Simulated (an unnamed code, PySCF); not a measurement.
Stretching the O3–H4 bond in BH3OSe (SMILES OB[SeH]) (multiplicity 1 held, fragments rigid). Energies count from the point at 0.963 Å.
Geometry at that point (charge 0, multiplicity 1):
```xyz
6

B     -0.63773     0.64429    -0.86272
H     -1.32556     0.17458    -1.71068
O     -0.51682     1.98782    -0.80303
H      0.04947     2.32618    -0.10148
Se     0.22537    -0.64587     0.33452
H      0.93665     0.33492     1.17630
```

Restricted levels (R-, RO-) in cc, def2 and unpolarised 6-31G sets keep to the state of the molecule at rest. Unrestricted levels (U-) break spin symmetry where that is lower. Active spaces are followed from a long bond inwards. Levels need not reach the same state.

Frozen-core correlation. Filled d and f shells under p-block atoms count as core. Rows in LANL2DZ carry no dispersion term and start afresh at each structure. LANL2DZ brings its own core potentials from Na on.

Run with the unnamed code with Gaussian orbitals; PySCF for LANL2DZ rows. Each number belongs to the level named beside it.

| level | energy at R = 3.082 Å (kcal/mol) |
|---|---|
| R-r2SCAN/cc-pVTZ | 141.74 |
| U-B3LYP/LANL2DZ | 99.38 |
| R-B3LYP/cc-pVTZ | 146.39 |
| R-wB97X-V/cc-pVTZ | 172.66 |
| U-MP2/cc-pVTZ | 118.25 |
| U-SCS-MP2/cc-pVTZ | 117.37 |
| CASSCF(4,3)/cc-pVTZ | 98.97 |
| SC-NEVPT2 on CASSCF(4,3)/cc-pVTZ | 116.92 |
| FIC-MRCISD+Q on CASSCF(4,3)/cc-pVTZ | ? |

Fill in the missing entries.


- FIC-MRCISD+Q on CASSCF(4,3)/cc-pVTZ, energy at R = 3.082 Å (kcal/mol): 112.11

Doubts at one or more of the structures used: a restricted determinant that unrestricted orbitals would lower (R-r2SCAN/cc-pVTZ, R-B3LYP/cc-pVTZ, R-wB97X-V/cc-pVTZ); a spin-contaminated determinant (U-B3LYP/LANL2DZ, U-MP2/cc-pVTZ, U-SCS-MP2/cc-pVTZ); active orbitals that take no part (CASSCF(4,3)/cc-pVTZ, SC-NEVPT2 on CASSCF(4,3)/cc-pVTZ, FIC-MRCISD+Q on CASSCF(4,3)/cc-pVTZ).
